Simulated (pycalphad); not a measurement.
All values are pycalphad results on the COST 507 light-alloy database (1999) (1 atm), not direct measurements. These are 1990s assessments: newer ones move some temperatures and phases. Kinetics are ignored, which matters at the lower temperatures.

Molar enthalpy of Mo-0.66Ti (at.%) in equilibrium (SER reference):

```tsv
T (K)	H (kJ/mol)	phases
3100	135.58	LIQUID
3025	132.38	LIQUID
2950	129.18	LIQUID
2875	88.48	BCC_A2
2800	84.61	BCC_A2
2650	77.28	BCC_A2
2500	70.44	BCC_A2
2350	64.04	BCC_A2
2200	58.02	BCC_A2
2050	52.33	BCC_A2
1900	46.93	BCC_A2
1750	41.77	BCC_A2
1600	36.84	BCC_A2
1450	32.08	BCC_A2
1300	27.49	BCC_A2
1150	23.03	BCC_A2
1000	18.70	BCC_A2
850	14.48	BCC_A2
700	10.38	BCC_A2
550	6.39	BCC_A2
```

Cooling from 2950 K to 2875 K, across the freezing range, releases 40.7 kJ/mol, or 426 J/g. The slope is 43 J/(mol K) in the liquid and 52 J/(mol K) just below the solidus, where it includes any heat of precipitation. Liquidus 2891 K, solidus 2889 K. Changes were sought between steps of 75 K, so a narrower field can be missed.

BCC_A2 is bcc.
